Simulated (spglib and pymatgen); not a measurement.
## ZnSiH₁₂(OF)₆: a form to analyse

A powder of ZnSiH₁₂(OF)₆ is trigonal.

Simulated powder pattern, Cu Kα, λ = 1.54184 Å (kinematic, ideal powder, no thermal factors, no anomalous dispersion; the 18 strongest lines at most, above 1 %, up to 2θ = 90°):

| 2θ (°) | I/Imax (%) |
|---|---|
| 18.56 | 100 |
| 21.00 | 60 |
| 28.17 | 9.7 |
| 29.95 | 27 |
| 33.12 | 11 |
| 33.94 | 31 |
| 40.32 | 6.6 |
| 42.75 | 6.8 |
| 44.73 | 7.0 |
| 46.97 | 16 |
| 47.03 | 14 |
| 47.65 | 7.8 |
| 48.82 | 8.0 |
| 50.50 | 8.6 |
| 51.56 | 7.3 |
| 54.67 | 15 |
| 61.68 | 6.9 |
| 67.90 | 5.9 |

Index the lines and give the lattice centring and cell parameters.

Centring R, a = b = 9.5633 Å, c = 9.8410 Å, α = β = 90.00°, γ = 120.00°. Lines: 18.56° (1 1 -2 0), 21.00° (0 1 -1 2), 28.17° (2 0 -2 2), 29.95° (2 1 -3 1)+(3 -1 -2 1), 33.12° (1 1 -2 3)+(2 -1 -1 3), 33.94° (1 2 -3 2)+(3 -2 -1 2), 40.32° (1 3 -4 1)+(4 -3 -1 1), 42.75° (0 2 -2 4), 44.73° (4 0 -4 1), 46.97° (3 -1 -2 4)+(2 1 -3 4), 47.03° (2 2 -4 3)+(4 -2 -2 3), 47.65° (0 4 -4 2), 48.82° (3 2 -5 1)+(5 -2 -3 1), 50.50° (1 4 -5 0)+(4 1 -5 0), 51.56° (5 -3 -2 2)+(2 3 -5 2), 54.67° (4 -3 -1 4)+(1 3 -4 4), 61.68° (5 -2 -3 4)+(3 2 -5 4), 67.90° (6 0 -6 0). The structure behind the pattern has space group R-3, hexagonal axes (No. 148); the lines alone need not fix it.

The structure is the DFT-relaxed one (GGA, GGA+U or r2SCAN) of Materials Project entry mp-40134. By spglib and pymatgen, symprec 0.01 Å.
